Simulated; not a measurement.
# Ta2NO2 MXene bilayer (AB) in a perpendicular field, part 2 of 2

What dipole does a perpendicular field induce in the Ta2NO2 MXene bilayer (AB)? A positive field points along +c.

Plane-wave DFT, PBE-D4, built-in PAW.

So far. Step 10 (Field on, atoms free, field 0.1 V/Å): The dipole is 0.0629 e·Å. Step 11 (Relaxing in the field, field -0.1 V/Å): The dipole is -0.0629 e·Å.

**12. Response, atoms relaxed**

This step: plane-wave DFT, PBE-D4, built-in PAW; response to a field along the normal, atoms relaxed.

The same analysis on the two relaxed runs holds the ionic part too; their mesh is coarser, so small differences from the held value can come from that.

Numbers from this step:

* equivalent conductor thickness p/(ε₀AE): 13.49 Å

The dipole of the cell by applied field:

```csv
applied field (V/Å),dipole of the cell (e·Å)
-0.1000,-0.0629
0.1000,0.0629
```

Local field over the applied field, running mean. From the potentials at -0.1 and 0.1 V/Å; running mean over 2.5 Å. Table of local field over applied field by z:

z (Å), local field over applied field and a bar from the least value:
```
        5      0.999 ##############################
        6      0.992 ##############################
        7      0.894 ###########################
        8      0.746 #######################
        9      0.236 #########
       10      0.048 ####
       11     -0.093 
       12      0.044 ####
       13      0.024 ###
       14     -0.006 ##
       15     -0.006 ##
       16     -0.006 ##
       17      0.014 ###
       18      0.032 ###
       19     -0.049 #
       20     -0.009 ##
       21      0.163 #######
       22      0.713 ######################
       23      0.837 ##########################
       24      0.988 ##############################
       25      0.999 ##############################
```

Electrons, planar mean, per unit field. The induced electron density by z:

```csv
z (Å),induced electron density (e/Å³ per V/Å)
5.0,1.6e-6
5.5,8.1e-6
6.0,2.9e-5
6.5,1.0e-4
7.0,3.6e-4
7.5,0.00128
8.0,0.00467
8.5,0.0172
9.0,-0.00148
9.5,-0.0270
10.0,-0.00426
10.5,0.0101
11.0,0.00276
11.5,0.00387
12.0,0.00233
12.5,4.7e-4
13.0,9.6e-5
13.5,-6.6e-5
14.0,5.3e-5
14.5,5.7e-5
15.0,6.8e-6
15.5,-3.8e-5
16.0,-6.9e-5
16.5,8.1e-5
17.0,-1.1e-4
17.5,-2.1e-4
18.0,-0.00148
18.5,-0.00427
19.0,-0.00192
19.5,-0.0105
20.0,-3.7e-4
20.5,0.0208
21.0,0.0142
21.5,-0.0191
22.0,-0.00720
22.5,-0.00190
23.0,-5.4e-4
23.5,-1.6e-4
24.0,-4.2e-5
24.5,-1.2e-5
25.0,-4.1e-6
25.5,-8.3e-7
```

The induced dipole is that of a conductor 13.49 Å thick.

**13. A changed input**

This step: plane-wave DFT, PBE-D4, built-in PAW.

An input spoilt on purpose, to show how the run answers: it repeats the earlier run at 0.03 V/Å with efield.amplitude from 0.03 to 1.5, and scf.max_iter set to 60.

File input.yaml:

```yaml
crystal:
  lattice:
    - [3.1211035534, 0.0, 0.0]
    - [-1.5605517767, 2.7029549651, 0.0]
    - [0.0, 0.0, 30.1587440534]
  atoms:
    - { symbol: O, position: [0.3333333333, 0.6666666667, 0.2984209151] }
    - { symbol: Ta, position: [0.6666666667, 0.3333333333, 0.3343696287] }
    - { symbol: "N", position: [0.0, 0.0, 0.3738384846] }
    - { symbol: Ta, position: [0.3333333333, 0.6666666667, 0.4133101642] }
    - { symbol: O, position: [0.6666666667, 0.3333333333, 0.4492059973] }
    - { symbol: O, position: [0.6666666667, 0.3333333333, 0.550794003] }
    - { symbol: Ta, position: [0.0, 0.0, 0.5866898358] }
    - { symbol: "N", position: [0.3333333333, 0.6666666667, 0.6261615154] }
    - { symbol: Ta, position: [0.6666666667, 0.3333333333, 0.6656303711] }
    - { symbol: O, position: [0.0, 0.0, 0.7015790849] }
kpoints:
  mp_grid: { grid: [18, 18, 1] }
  band_path:
    path: [[0, 0, 0], [0.5, 0, 0], [0.33333333, 0.33333333, 0], [0, 0, 0]]
    npoints: 16
hamiltonian:
  xc: pbe
  dispersion: d4
scf:
  occupations: { method: fermi_dirac, width: 0.02585 }
  convergence: { dr2_threshold: 1.0e-10 }
  max_iter: 60
efield:
  axis: 3
  dipole_correction: true
  ramp_position: 0.97
  ramp_width: 0.06
  amplitude: 1.5
output:
  write_potential: true
  write_density: true
  volumetric_format: npy
```

Started as:

```bash
$ dft run input.yaml --threads 4 --pin off --max-ram 12288MiB --backend cpu --events-out ev --progress --plain --runs-dir out
```

Elapsed: 51 s, on 4 threads of Intel Xeon Platinum 8259CL at 2.50GHz (Skylake/Cascade Lake), shared host; peak memory 0.95 GiB.

```csv
quantity,this run,earlier run,difference
dipole along the normal (e·Å),0.9186,0.01832,0.90
```

The applied field differs between the two, so the dipoles differ in any case.

In so strong a field the program warns of density in the ramp of the sawtooth; these numbers are not the system's.

**14. The same run with other settings: scf.lower_state_search = "standard"**

Another changed input: it repeats the earlier run at 0.03 V/Å with scf.lower_state_search to standard.

Changes to input.yaml since step 13:

```diff
@@ -27,3 +27,3 @@
   convergence: { dr2_threshold: 1.0e-10 }
-  max_iter: 60
+  lower_state_search: standard
 efield:
@@ -33,3 +33,3 @@
   ramp_width: 0.06
-  amplitude: 1.5
+  amplitude: 0.03
 output:
```

Wall time 40 s (4 threads); peak memory 0.96 GiB.

Numbers from this step:

| Item | Value |
| --- | --- |
| energy at zero smearing | -42776.8993 eV |
| dipole along the normal | 0.01832 e·Å |

The electronic bands at the labelled points (eV, zero at the Fermi level):

```csv
point,band 39,band 40,band 41,band 42,band 43,band 44,band 45,band 46
Γ,-3.84,-3.84,-1.25,-1.25,-1.25,-1.25,-0.40,-0.37
halfway,-4.14,-4.05,-1.91,-1.84,0.30,0.31,0.49,0.53
M,-4.28,-4.11,-2.33,-2.22,1.15,1.15,1.81,1.81
halfway,-4.33,-4.21,-1.47,-1.42,1.04,1.05,1.13,1.15
K,-4.85,-4.68,0.06,0.07,0.07,0.09,0.09,0.13
halfway,-4.24,-4.17,-1.21,-1.19,-0.71,-0.61,1.51,1.51
Γ,-3.84,-3.84,-1.25,-1.25,-1.25,-1.25,-0.40,-0.37
```

```csv
quantity,this run,earlier run,difference
dipole along the normal (e·Å),0.01832,0.01832,0
```

The dipole moves by under 0.5 % or 5e-5 e·Å.

Of the bands kept, 6 cross the Fermi level on this path.

**15. Results**

| Item | Value |
| --- | --- |
| gap without field | none |
| work function, upper face | 5.24 eV |
| equivalent conductor thickness, atoms held | 13.1 Å |
| equivalent conductor thickness, atoms relaxed | 13.5 Å |

In words: The induced dipole equals that of a perfect conductor 13.10 Å thick, while the outer atoms lie 12.16 Å apart. Letting the atoms follow the field adds 0.39 Å to the equivalent conductor thickness: the ionic part of the response. There is no gap over 0.03 eV, with or without the field. The first relaxation ran with spin and lost its moment, and the later runs have none; other magnetic states were not tried. Spin-orbit coupling is left out, which matters for the bands of elements this heavy. The MXene's terminations sit over the metal atoms of its far layer; the site over carbon or nitrogen, which some compounds prefer, was not run.

[Logs are printed without paths, hosts, clocks, repeated set-up lines and the standing remarks that a program may print on its own settings, such as how far it seeks lower states.]

[Hosts, paths, dates, database ids (printed as entryN), source tags and the programs' standing remarks are cut or masked in the printed files.]

[Maps of the electrostatic potential energy from the program leave out the sawtooth potential of an applied field or a dipole correction, so their vacuum need not be flat; planar profiles and work functions include it.]
